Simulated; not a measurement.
Conformers of C2H6O2 (SMILES OCCO), B3LYP-D3(BJ)/def2-TZVP minima from an xTB search, which can miss the lowest.
Conformer 1 (charge 0, multiplicity 1):
```xyz
10

O      1.65905    -0.49236     0.13171
C      0.73680     0.58395     0.12954
C     -0.62450     0.15342    -0.36992
O     -1.09793    -0.84706     0.53514
H      1.23233    -1.21991     0.60124
H      0.63181     1.01285     1.13448
H      1.14492     1.35295    -0.52819
H     -0.53112    -0.25412    -1.38229
H     -1.30399     1.01415    -0.39405
H     -1.84736    -1.30386     0.14235
```
Conformer 2 (charge 0, multiplicity 1):
```xyz
10

O      1.6403    -0.2623     0.4274
C      0.6683     0.5099    -0.2537
C     -0.7277     0.2347     0.2713
O     -1.0496    -1.1540     0.1615
H      1.2768    -1.1534     0.5132
H      0.6997     0.3108    -1.3362
H      0.9263     1.5604    -0.1033
H     -0.7749     0.4610     1.3371
H     -1.4643     0.8571    -0.2496
H     -1.1948    -1.3643    -0.7679
```

Frozen-core correlation. MP2 and its Hartree–Fock in cc-pVQZ are density fitted.

Run with an electronic-structure code (Gaussian basis) for Hartree–Fock, density functionals and correlated methods.

The energy of conformer 2 above conformer 1 is E(conformer 2) − E(conformer 1). Total energies (hartree):

```csv
level,conformer 2,conformer 1
HF/cc-pVTZ,-229.0256120,-229.0267075
MP2/cc-pVTZ,-229.8605068,-229.8609639
HF/cc-pVQZ,-229.0434332,-229.0446144
MP2/cc-pVQZ,-229.9392832,-229.9399318
CCSD(T)/cc-pVTZ,-229.9184186,-229.9187389
```

Task: Work out the energy of conformer 2 above conformer 1 at the basis-set limit: extrapolate the MP2 correlation part as X⁻³, take Hartree–Fock from the larger set, and add the CCSD(T) − MP2 difference of cc-pVTZ.

Result: 
1. Differences (1 hartree = 627.509 kcal/mol): HF/cc-pVTZ 0.687; MP2/cc-pVTZ 0.287; HF/cc-pVQZ 0.741; MP2/cc-pVQZ 0.407; CCSD(T)/cc-pVTZ 0.201.
2. Correlation parts, MP2 less HF: -0.401 in cc-pVTZ (X = 3), -0.334 in cc-pVQZ (X = 4).
3. Limit (4³·(-0.334) − 3³·(-0.401))/(4³ − 3³) = -0.286; with HF/cc-pVQZ it gives 0.455.
4. CCSD(T) less MP2 in cc-pVTZ: -0.086.
Result: 0.37 kcal/mol, against 0.29 at MP2/cc-pVTZ. It is an estimate of this method's limit, not of the exact value.

The program is an electronic-structure code.
